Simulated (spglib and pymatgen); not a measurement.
```yaml
crystal:
  lattice:
    - [-4.68311, 4.68311, 4.68311]
    - [4.68311, -4.68311, 4.68311]
    - [4.68311, 4.68311, -4.68311]
  atoms:
    - { symbol: La, position: [0.00000, 0.00000, 0.00000] }
    - { symbol: Sb, position: [0.34039, 0.15736, 0.49775] }
    - { symbol: Sb, position: [0.65961, 0.84264, 0.50225] }
    - { symbol: Sb, position: [0.65961, 0.15736, 0.81697] }
    - { symbol: Sb, position: [0.34039, 0.84264, 0.18303] }
    - { symbol: Sb, position: [0.49775, 0.34039, 0.15736] }
    - { symbol: Sb, position: [0.50225, 0.65961, 0.84264] }
    - { symbol: Sb, position: [0.81697, 0.65961, 0.15736] }
    - { symbol: Sb, position: [0.18303, 0.34039, 0.84264] }
    - { symbol: Sb, position: [0.15736, 0.49775, 0.34039] }
    - { symbol: Sb, position: [0.84264, 0.50225, 0.65961] }
    - { symbol: Sb, position: [0.15736, 0.81697, 0.65961] }
    - { symbol: Sb, position: [0.84264, 0.18303, 0.34039] }
    - { symbol: Os, position: [0.00000, 0.00000, 0.50000] }
    - { symbol: Os, position: [0.50000, 0.50000, 0.50000] }
    - { symbol: Os, position: [0.00000, 0.50000, 0.00000] }
    - { symbol: Os, position: [0.50000, 0.00000, 0.00000] }
```

### Question
Give it as an XYZ file.

### Answer

```xyz
17
Lattice="-4.6831 4.6831 4.6831 4.6831 -4.6831 4.6831 4.6831 4.6831 -4.6831" Properties=species:S:1:pos:R:3 pbc="T T T"
La     0.0000     0.0000     0.0000
Sb     1.4739     3.1882     0.0000
Sb     3.2092     1.4949     4.6831
Sb     1.4739     6.1780     0.0000
Sb     3.2092    -1.4949     4.6831
Sb     0.0000     1.4739     3.1882
Sb     4.6831     3.2092     1.4949
Sb     0.0000     1.4739     6.1780
Sb     4.6831     3.2092    -1.4949
Sb     3.1882     0.0000     1.4739
Sb     1.4949     4.6831     3.2092
Sb     6.1780     0.0000     1.4739
Sb    -1.4949     4.6831     3.2092
Os     2.3416     2.3416    -2.3416
Os     2.3416     2.3416     2.3416
Os     2.3416    -2.3416     2.3416
Os    -2.3416     2.3416     2.3416
```

Coordinates from mp-1106066 of the Materials Project (computed, not measured). Worked out with spglib and pymatgen to 0.01 Å.
